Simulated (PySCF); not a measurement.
Gas-phase reaction: 2 H₂CSiH₂ + 2 (CH₃)₃Si ⇌ i-Si₄H₁₀ + 2 C₄H₈ (cis-2-butene)

Computed with PySCF and rigid-rotor harmonic-oscillator thermochemistry at 1 bar. S°(298 K) at PBE0/def2-TZVP differs from the NASA 1993 table for C₄H₈ (cis-2-butene) (-6 J/mol/K); whether the harmonic model or the table's entry is off was not settled. † marks an energy on the PBE0/def2-TZVP geometry and frequencies; other levels use their own. MP2 freezes the core. 6-31G* has spherical d functions here. Open shells (unrestricted): (CH₃)₃Si (multiplicity 2); the rest are closed-shell singlets. H₂CSiH₂, (CH₃)₃Si: computed as isolated molecules; such fragments, hydroxides, amides, oligomers or adducts are transient or little studied in the gas. MP2 isn't extrapolated to the basis-set limit; its ΔH°(298 K) is -341.5 kJ in def2-SVP and -287.0 kJ in def2-TZVPP. The harmonic model lacks anharmonicity and excited electronic states, which grow with temperature; levels with a mode under 35 cm⁻¹ are left out. Internal rotation in (CH₃)₃Si, i-Si₄H₁₀, C₄H₈ (cis-2-butene) is treated as a harmonic vibration of one conformer, which makes the entropy rough.

| level | ΔE electronic, kJ | ΔH°(298 K), kJ | ΔS°(298 K), J/K | ΔG°(1400 K), kJ |
|---|---|---|---|---|
| HF/6-31G* | -324 | -325 | -162 | -96 |
| MP2/def2-SVP† | -338 | -341 | -165 | -110 |
| PBE/def2-SVP | -344 | -349 | -172 | -106 |
| PBE/def2-TZVP† | -295 | -299 | -165 | -67 |
| PBE0/def2-TZVP | -307 | -310 | -165 | -78 |
| ωB97M-V/def2-TZVP† | -307 | -310 | -165 | -78 |
ΔH° is lowest at PBE/def2-SVP and highest at PBE/def2-TZVP†. No reference value is set beside these.
